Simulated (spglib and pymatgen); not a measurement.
Simulated powder pattern, Cu Kα1, λ = 1.54056 Å (kinematic, ideal powder, no thermal factors, no anomalous dispersion; the 14 strongest lines at most, above 1 %, up to 2θ = 90°):

```
2θ (°)  I/Imax (%)
------  ----------
21.56           23
22.16           10
30.68           53
31.11          100
43.94           29
45.22           14
54.81           42
55.63           21
64.88           17
72.52          9.0
72.76          8.6
74.63          8.8
89.05           11
89.73           11
```

Problem. To which candidate does the pattern belong?
(A) Sr2Li3TaN4, Pnnm (No. 58), a = 8.7430 Å, b = 9.0359 Å, c = 7.0413 Å, α = β = γ = 90.00°
(B) SrTaNO2, Pmc2₁ (No. 26), a = 4.0075 Å, b = 5.8240 Å, c = 5.8241 Å, α = β = γ = 90.00°
(C) Sr2TaCrO6, Fm-3m (No. 225), a = b = c = 7.9935 Å, α = β = γ = 90.00°
(D) Sr2TaMnO6, Fm-3m (No. 225), a = b = c = 8.0350 Å, α = β = γ = 90.00°

Solution. B, SrTaNO2, Pmc2₁ (No. 26), a = 4.0075 Å, b = 5.8240 Å, c = 5.8241 Å, α = β = γ = 90.00°

Other candidates: Sr2TaCrO6, DFT-relaxed, Materials Project mp-31624; Sr2TaMnO6, DFT-relaxed, Materials Project mp-1218683; Sr2Li3TaN4, DFT-relaxed, Materials Project mp-541569.

Structure: Materials Project mp-1101327, relaxed with DFT. Analysis: spglib and pymatgen, 0.01 Å.
